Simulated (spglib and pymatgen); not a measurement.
# Ho₅Tl₃ in P6₃/mcm

Space group P6₃/mcm (No. 193); a = 8.9175 Å, b = 8.9175 Å, c = 6.5991 Å, α = 90.00°, β = 90.00°, γ = 120.00°

| atom | site | symmetry | x | y | z |
|---|---|---|---|---|---|
| Ho | 4d | 3.2 | 0.3333 | 0.6667 | 0.0000 |
| Ho | 6g | m2m | 0.2365 | 0.2365 | 0.7500 |
| Tl | 6g | m2m | 0.4023 | 0.4023 | 0.2500 |

### Question
Generate every atomic position in the conventional cell.

### Answer
16 atoms, in fractional coordinates:

| atom | x | y | z |
|---|---|---|---|
| Ho | 0.3333 | 0.6667 | 0.0000 |
| Ho | 0.3333 | 0.6667 | 0.5000 |
| Ho | 0.6667 | 0.3333 | 0.0000 |
| Ho | 0.6667 | 0.3333 | 0.5000 |
| Ho | 0.0000 | 0.2365 | 0.2500 |
| Ho | 0.0000 | 0.7635 | 0.7500 |
| Ho | 0.2365 | 0.0000 | 0.2500 |
| Ho | 0.2365 | 0.2365 | 0.7500 |
| Ho | 0.7635 | 0.0000 | 0.7500 |
| Ho | 0.7635 | 0.7635 | 0.2500 |
| Tl | 0.0000 | 0.4023 | 0.7500 |
| Tl | 0.0000 | 0.5977 | 0.2500 |
| Tl | 0.4023 | 0.0000 | 0.7500 |
| Tl | 0.4023 | 0.4023 | 0.2500 |
| Tl | 0.5977 | 0.0000 | 0.2500 |
| Tl | 0.5977 | 0.5977 | 0.7500 |

Coordinates from mp-1181055 of the Materials Project (computed, not measured). (spglib and pymatgen; tolerance 0.01 Å.)
